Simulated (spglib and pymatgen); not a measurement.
```cif
data_As4Ba4Mn2O4Zn4
_chemical_formula_sum 'Ba4 Mn2 Zn4 As4 O4'
_space_group_name_H-M_alt 'I4/mmm'
_space_group_IT_number 139
_space_group_name_Hall '-I 4 2'
_cell_length_a 4.28932
_cell_length_b 4.28932
_cell_length_c 19.76118
_cell_angle_alpha 90.000
_cell_angle_beta 90.000
_cell_angle_gamma 90.000
loop_
_atom_site_label
_atom_site_type_symbol
_atom_site_symmetry_multiplicity
_atom_site_Wyckoff_symbol
_atom_site_fract_x
_atom_site_fract_y
_atom_site_fract_z
_atom_site_occupancy
Ba1 Ba 4 e 0.00000 0.00000 0.09060 1
Mn1 Mn 2 b 0.00000 0.00000 0.50000 1
Zn1 Zn 4 d 0.00000 0.50000 0.25000 1
As1 As 4 e 0.00000 0.00000 0.32540 1
O1 O 4 c 0.00000 0.50000 0.00000 1
```

Q: Decompose the zone-centre vibrations into irreducible representations and say which are IR or Raman active.

A: Point group 4/mmm, 9 atoms in the primitive cell, 27 modes. Γ = 2A1g + B1g + 3Eg + 5A2u + B2u + 6Eu. Acoustic: A2u + Eu. IR active: 4A2u + 5Eu. Raman active: 2A1g + B1g + 3Eg. Silent: B2u. (Labels as in phonopy's character tables, standard setting.)

Structure: Materials Project mp-19045, relaxed with DFT. Worked out with spglib and pymatgen to 0.01 Å.
